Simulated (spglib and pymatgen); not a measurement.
```cif
data_Nd2Ni2O8Sr2
_chemical_formula_sum 'Sr2 Nd2 Ni2 O8'
_space_group_name_H-M_alt 'I4mm'
_space_group_IT_number 107
_space_group_name_Hall 'I 4 -2'
_cell_length_a 3.78812
_cell_length_b 3.78812
_cell_length_c 12.30483
_cell_angle_alpha 90.000
_cell_angle_beta 90.000
_cell_angle_gamma 90.000
loop_
_atom_site_label
_atom_site_type_symbol
_atom_site_symmetry_multiplicity
_atom_site_Wyckoff_symbol
_atom_site_fract_x
_atom_site_fract_y
_atom_site_fract_z
_atom_site_occupancy
Sr1 Sr 2 a 0.00000 0.00000 0.35862 1
Nd1 Nd 2 a 0.00000 0.00000 0.63802 1
Ni1 Ni 2 a 0.00000 0.00000 0.99698 1
O1 O 2 a 0.00000 0.00000 0.16092 1
O2 O 2 a 0.00000 0.00000 0.82987 1
O3 O 4 b 0.00000 0.50000 0.00780 1
```

### Question
How many optical modes are there at Γ, of which symmetry, and which show in IR and Raman spectra?

### Answer
Point group 4mm, 7 atoms in the primitive cell, 21 modes. Γ = 6A1 + B1 + 7E. Acoustic: A1 + E. IR active: 5A1 + 6E. Raman active: 5A1 + B1 + 6E. Silent: none. (Labels as in phonopy's character tables, standard setting.)

Coordinates from mp-1217981 of the Materials Project (computed, not measured). Analysis: spglib and pymatgen, 0.01 Å.
